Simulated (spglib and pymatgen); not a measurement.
Input:

```cif
data_NbSe4W
_chemical_formula_sum 'Nb1 W1 Se4'
_space_group_name_H-M_alt 'P 1'
_space_group_IT_number 1
_cell_length_a 3.39637
_cell_length_b 3.39637
_cell_length_c 13.46051
_cell_angle_alpha 90.000
_cell_angle_beta 90.000
_cell_angle_gamma 120.000
loop_
_space_group_symop_operation_xyz
  'x, y, z'
loop_
_atom_site_label
_atom_site_type_symbol
_atom_site_fract_x
_atom_site_fract_y
_atom_site_fract_z
_atom_site_occupancy
Nb1 Nb 0.00000 0.00000 0.50000 1
W1 W 0.66667 0.33333 0.00000 1
Se1 Se 0.66667 0.33333 0.62764 1
Se2 Se 0.66667 0.33333 0.37236 1
Se3 Se 0.00000 0.00000 0.87715 1
Se4 Se 0.00000 0.00000 0.12285 1
```

**Question.** Reduce this cell to its standard setting and name the space group.

**Answer.** Hexagonal, point group -6m2, Pearson symbol hP6; the primitive cell holds 6 atoms. Sites, in one of the equivalent choices of origin:

Space group P-6m2 (No. 187); a = 3.396 Å, b = 3.396 Å, c = 13.461 Å, α = 90.00°, β = 90.00°, γ = 120.00°

| atom | site | symmetry | x | y | z |
|---|---|---|---|---|---|
| Nb | 1b | -6m2 | 0.0000 | 0.0000 | 0.5000 |
| W | 1e | -6m2 | 0.6667 | 0.3333 | 0.0000 |
| Se | 2i | 3m. | 0.6667 | 0.3333 | 0.3724 |
| Se | 2g | 3m. | 0.0000 | 0.0000 | 0.1228 |

Coordinates from mp-1220367 of the Materials Project (computed, not measured). Worked out with spglib and pymatgen to 0.01 Å.
